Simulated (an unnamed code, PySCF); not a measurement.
H2Al, doublet, geometry from GFN2-xTB (such geometries of metal compounds can be far from the true shape) (the spin is typed, not shown lowest). Base run: CASSCF(3,3)/cc-pVDZ (PySCF).

Here is a job for PySCF.
```python
from pyscf import gto, scf, mcscf
import numpy

mol = gto.M(
    atom='''
Al    0.08678662    0.02097042    0.06875114
H    -0.29250826   -1.44193017   -0.39149729
H    -0.83571780    1.16931473   -0.50226752
''',
    basis='cc-pvdz',
    spin=1,
    verbose=3,
)

mf = scf.ROHF(mol)
mf.kernel()
mc = mcscf.CASSCF(mf, 3, 3)
mc.fix_spin_(ss=0.75)
mc.kernel()
occ = numpy.linalg.eigvalsh(mc.fcisolver.make_rdm1(mc.ci, mc.ncas, mc.nelecas))[::-1]
ss = mc.fcisolver.spin_square(mc.ci, mc.ncas, mc.nelecas)[0]
print('natural occupations', occ.round(4), ' <S^2>', round(ss, 4))
```

Programs used: unnamed code, PySCF; a row that names a program was run with it.

Variants of this job, named by their change:

```
change                                            ΔE vs base (mEh)                 natural occupations  <S^2> of the state        outcome
------------------------------------------------  ----------------  ----------------------------------  ------------------  -------------
base                                                         0.000                      1.99 1.00 0.01                0.75      converged
state_average = 2 states                                     4.757                                   -                   -      converged
orbitals = fixed (CASCI)                                     6.322                      2.00 1.00 0.00                0.75      converged
active space = 3 electrons, 5 orbitals                      -5.667            1.98 1.00 0.01 0.01 0.00                0.75      converged
conv_tol = 1e-5                                              5.153                      2.00 1.00 0.00                0.75      converged
solver = newton                                             -7.301                      1.98 1.00 0.02                0.75      converged
orbitals = fixed (CASCI); correction = SC-NEVPT2           -53.117                      2.00 1.00 0.00                0.75      converged
active space = 7 electrons, 6 orbitals                           -                                   -                   -  not converged
active space = 3 electrons, 4 orbitals                     -12.982                 1.97 1.00 0.02 0.01                0.75      converged
active space = 7 electrons, 7 orbitals                     -24.986  2.00 1.98 1.97 1.00 0.02 0.02 0.01                0.75      converged
code = unnamed                                               -7.299                                   -                   -      converged
```

Active orbitals are taken around the Fermi level unless the row says otherwise; CASSCF can end in different local minima, and two programs can end on different orbitals. State-averaged rows give the lowest state.

Open shells are given as the SCF converged; they aren't shown to be the lowest states, and a large step between rows can be another state.
